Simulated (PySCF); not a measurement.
H₂I₂Si, SMILES I[SiH2]I (connectivity only; charge and spin as stated), charge -1, multiplicity 2.

Geometry optimised at PBE0-D3(BJ)/def2-SVPD. The spin state was assumed, not searched. The isomer is the one that the SMILES or the coordinates give; other isomers of the formula were not compared. The def2 effective core potentials stand for the cores of I; spin–orbit coupling is left out.

Two levels are set side by side: PBE/def2-TZVPD (PySCF) and M06-2X/def2-TZVPD (PySCF). Same geometry, gas phase. Differences are taken from unrounded values.

| quantity | M06-2X |
|---|---|
| α-spin orbital gap (eV) | 4.81 |
| β-spin orbital gap (eV) | 6.24 |
| mean polarisability (bohr³) | 143.1 |

Q: What does PBE give, and how far is it from M06-2X? (The exact figures need the calculation; the answer reports its results.)

A: 
```csv
quantity,PBE,PBE minus M06-2X
α-spin orbital gap (eV),2.59,-2.22
β-spin orbital gap (eV),2.63,-3.61
mean polarisability (bohr³),161.1,18.0
```

Loosely held outer electrons make PBE densities more polarisable. Differences between two approximate levels are no errors against the true value.

Rough cost on one machine, each run with all the roots and properties that it gave: M06-2X against PBE within a factor of 2.
